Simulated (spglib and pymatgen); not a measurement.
Space group Pnma (No. 62); a = 7.0721 Å, b = 3.5959 Å, c = 8.3592 Å, α = 90.00°, β = 90.00°, γ = 90.00°

```csv
atom,site,symmetry,x,y,z
Zr,4c,.m.,0.0466,0.2500,0.3323
Ge,4c,.m.,0.2476,0.7500,0.1395
Mo,4c,.m.,0.1281,0.2500,0.9400
```

In the conventional cell, repeated periodically, the Zr atom at (0.0466, 0.2500, 0.3323) of the first cell is replaced by Sc; no atom relaxes.

**Question.** What space group results, and how do the sites split?

**Answer.** Monoclinic, point group m (order 2, from 8), Pearson symbol mP12. (No energy is implied.) Sites in one of the equivalent settings:

Space group Pm (No. 6); a = 7.072 Å, b = 3.596 Å, c = 8.359 Å, α = 90.00°, β = 90.00°, γ = 90.00°

```tsv
atom	site	symmetry	x	y	z
Zr	1a	m	0.5466	0.0000	0.1677
Zr	1b	m	0.4534	0.5000	0.8323
Zr	1b	m	0.9534	0.5000	0.6677
Sc	1a	m	0.0466	0.0000	0.3323
Ge	1a	m	0.7524	0.0000	0.8605
Ge	1b	m	0.2476	0.5000	0.1395
Ge	1b	m	0.7476	0.5000	0.3605
Ge	1a	m	0.2525	0.0000	0.6395
Mo	1a	m	0.6281	0.0000	0.5600
Mo	1b	m	0.3719	0.5000	0.4400
Mo	1b	m	0.8719	0.5000	0.0600
Mo	1a	m	0.1281	0.0000	0.9400
```

The structure is the DFT-relaxed one (GGA, GGA+U or r2SCAN) of Materials Project entry mp-1102693. Worked out with spglib and pymatgen to 0.01 Å.
